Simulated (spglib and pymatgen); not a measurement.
Space group Cmcm (No. 63); a = 4.6997 Å, b = 10.1202 Å, c = 4.7475 Å, α = β = γ = 90.00°

```json
[
 {"atom": "Li", "site": "4c", "symmetry": "m2m", "x": "0.0000", "y": "0.2415", "z": "0.2500"},
 {"atom": "Li", "site": "4c", "symmetry": "m2m", "x": "0.0000", "y": "0.5834", "z": "0.2500"},
 {"atom": "Tl", "site": "4c", "symmetry": "m2m", "x": "0.0000", "y": "0.0958", "z": "0.7500"}
]
```

Problem. Which lines does a powder of this crystal give with Fe Kα radiation (λ = 1.93735 Å)?

Solution. Simulated powder pattern, Fe Kα, λ = 1.93735 Å (kinematic, ideal powder, no thermal factors, no anomalous dispersion; the 30 strongest lines at most, above 1 %, up to 2θ = 90°):

```tsv
2θ (°)	d (Å)	I/Imax (%)	hkl
22.07	5.060	14	(020)
26.27	4.263	100	(110)
32.49	3.462	77	(021)
35.57	3.172	45	(111)
41.40	2.740	2.8	(130)
45.02	2.530	11	(040)
48.17	2.374	18	(002)
48.17	2.373	70	(131)
48.69	2.350	18	(200)
51.42	2.233	12	(041)
53.58	2.149	3.0	(022)
54.07	2.131	2.9	(220)
55.69	2.074	29	(112)
59.76	1.944	30	(221)
62.81	1.859	15	(150)
68.05	1.731	7.2	(042)+(151)
68.47	1.722	6.7	(240)
70.10	1.687	5.2	(060)
70.91	1.670	13	(202)
73.52	1.619	8.9	(241)
75.30	1.586	2.4	(222)
77.47	1.548	5.9	(310)
79.79	1.510	7.1	(023)
81.53	1.484	5.0	(113)
82.32	1.472	4.9	(311)
82.88	1.464	15	(152)
88.06	1.394	7.6	(242)
89.58	1.375	6.1	(062)
89.96	1.370	14	(133)
89.97	1.370	6.0	(260)
```

Structure: Materials Project mp-1077191, relaxed with DFT. Worked out with spglib and pymatgen to 0.01 Å.
